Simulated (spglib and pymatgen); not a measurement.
# NdNiAs structure problem

The cell below is in an arbitrary setting: basis, origin, orientation and order of atoms are not standard.

```
NdNiAs
1.0
    3.67051    -1.82025     0.18553
   -2.09453     0.03738    -3.52590
    9.20389    13.88311    -0.54980
As Nd Ni
4 4 4
Direct
  0.86953   0.77967   0.35884
  0.53620   0.61301   0.85884
  0.86953   0.52613   0.10530
  0.53620   0.35947   0.60530
  0.20286   0.06957   0.98207
  0.20286   0.81957   0.73207
  0.20286   0.56957   0.48207
  0.20286   0.31957   0.23207
  0.86953   0.27508   0.85425
  0.53620   0.10842   0.35425
  0.53620   0.86406   0.10989
  0.86953   0.03072   0.60989
```

Q: Reduce this cell to its standard setting and name the space group.

A: Hexagonal, point group 6/mmm, Pearson symbol hP12; the primitive cell holds 12 atoms. Sites, in one of the equivalent choices of origin:

Space group P6₃/mmc (No. 194); a = b = 4.1013 Å, c = 16.1535 Å, α = β = 90.00°, γ = 120.00°

```
atom  site  symmetry       x       y       z
----  ----  --------  ------  ------  ------
Nd      2b      -6m2  0.0000  0.0000  0.2500
Nd      2a      -3m.  0.0000  0.0000  0.0000
Ni      4f       3m.  0.3333  0.6667  0.1278
As      4f       3m.  0.6667  0.3333  0.1232
```

Structure: Materials Project mp-1209847, relaxed with DFT. By spglib and pymatgen, symprec 0.01 Å.
